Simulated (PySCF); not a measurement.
Gas-phase reaction: AlH2Cl + HCl = AlCl2 + 3 H

Method: PySCF energies (xtb for GFN2) plus ideal-gas RRHO corrections (1 bar). † marks an energy on the PBE0/def2-TZVP geometry and frequencies; other levels use their own. CCSD(T) freezes the core. Open shells (unrestricted): AlCl2 (multiplicity 2), H (multiplicity 2); the rest are closed-shell singlets. GFN2 has no spin-polarisation term. AlH2Cl: computed as isolated molecules; such fragments, hydroxides, amides, oligomers or adducts are transient or little studied in the gas. CCSD(T) isn't extrapolated to the basis-set limit.

PBE/def2-SVP gives ΔH°(298 K) = 592 kJ.

Problem. What do GFN2-xTB, CCSD(T)/def2-TZVPP†, ωB97X-V/def2-TZVP† give?

Solution. GFN2-xTB: 828 kJ; CCSD(T)/def2-TZVPP†: 638 kJ; ωB97X-V/def2-TZVP†: 637 kJ. For scale, ΔH°(298 K) is 592 kJ at this level, 638 kJ at ωB97M-V/def2-TZVP†, and runs from 440 to 828 kJ over the 20 levels computed († marks an energy on the PBE0/def2-TZVP geometry).
